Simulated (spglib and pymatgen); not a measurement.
Space group P-3m1 (No. 164); a = b = 4.244 Å, c = 5.247 Å, α = β = 90.00°, γ = 120.00°

```tsv
atom	site	symmetry	x	y	z
Ga	1a	-3m.	0.0000	0.0000	0.0000
Ga	2d	3m.	0.6667	0.3333	0.3561
Pt	2d	3m.	0.3333	0.6667	0.1664
```

Q: Decompose the zone-centre vibrations into irreducible representations and say which are IR or Raman active.

A: Point group -3m, 5 atoms in the primitive cell, 15 modes. Γ = 2A1g + 2Eg + 3A2u + 3Eu. Acoustic: A2u + Eu. IR active: 2A2u + 2Eu. Raman active: 2A1g + 2Eg. Silent: none. (Labels as in phonopy's character tables, standard setting.)

Q: Can this crystal be polar, piezoelectric or chiral, and how many independent tensor components has it?

A: 
```
Quantity                                                                                               Value
------------------------  ----------------------------------------------------------------------------------
Point group                                                                                              -3m
Centre of inversion                                                                                      yes
Chiral (Sohncke) group                                                                                    no
Spontaneous polarisation                                                                           forbidden
Dielectric tensor                                                      2 independent; non-zero ε11, ε22, ε33
Piezoelectric tensor                                                                                all zero
Elastic tensor            6 independent; non-zero C11, C12, C13, C14, C22, C23, C24, C33, C44, C55, C56, C66
```

(Cartesian frame: a along x, b in the xy plane; Voigt indices.)

Coordinates from mp-21400 of the Materials Project (computed, not measured). By spglib and pymatgen, symprec 0.01 Å.
